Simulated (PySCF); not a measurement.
A structure optimised at r2SCAN-D4/def2-SVP, used in a PySCF frequency run:

```
Si
F 1 1.6121
F 1 1.6121 2 106.26
C 1 1.8377 2 110.85 3 -120.53
H 4 1.1005 1 110.68 2 178.81
H 4 1.1005 5 108.34 1 -121.52
H 4 1.1017 5 108.51 6 -117.62
Br 1 2.2034 2 108.01 3 115.68
```
Charge 0, spin multiplicity 1.

Q: Write its SMILES, formula and point group.

A: C[Si](F)(F)Br, CH3BrF2Si, Cs

Q: What are its rotational constants (standard atomic weights)?

A: 3.6542, 1.4896, 1.4524 GHz
